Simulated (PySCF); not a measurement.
Gas-phase reaction: Al₂F₆ + 3 H₂ → Al₂H₆ + 6 F

Method: PySCF energies plus ideal-gas RRHO corrections (1 bar). S°(298 K) at PBE0/def2-TZVP differs from the NASA 1993 table for Al₂F₆ (+7 J/mol/K); whether the harmonic model or the table's entry is off was not settled. † marks an energy on the PBE0/def2-TZVP geometry and frequencies; other levels use their own. MP2 and CCSD(T) freeze the core. Open shells (unrestricted): F (multiplicity 2, electronic degeneracy 6); the rest are closed-shell singlets. Spin-orbit splitting is ignored; it lowers the true energy and changes the entropy of F. Al₂H₆: computed as isolated molecules; such fragments, hydroxides, amides, oligomers or adducts are transient or little studied in the gas. MP2 isn't extrapolated to the basis-set limit; its ΔH°(298 K) is 3182.8 kJ in def2-SVP and 3319.2 kJ in def2-TZVPP. CCSD(T) isn't extrapolated to the basis-set limit. The harmonic model lacks anharmonicity and excited electronic states, which grow with temperature; levels with a mode under 35 cm⁻¹ are left out. Soft modes under 120 cm⁻¹ make the harmonic entropy rough for Al₂F₆.

| level | ΔE electronic, kJ | ΔH°(298 K), kJ | ΔS°(298 K), J/K | ΔG°(1200 K), kJ |
|---|---|---|---|---|
| BLYP/def2-TZVP† | 3173 | 3160 | 453 | 2622 |
| CCSD(T)/def2-SVP† | 3006 | 2994 | 453 | 2456 |
| HF/def2-TZVP† | 2391 | 2379 | 453 | 1841 |
| M06-2X/def2-TZVP† | 3216 | 3204 | 453 | 2665 |
| MP2/def2-TZVPP† | 3331 | 3319 | 453 | 2781 |
| PBE/def2-SVP | 3207 | 3195 | 450 | 2660 |
| LDA/def2-TZVP† | 3591 | 3578 | 453 | 3040 |
ΔH° is lowest at HF/def2-TZVP† and highest at LDA/def2-TZVP†. No reference value is set beside these.
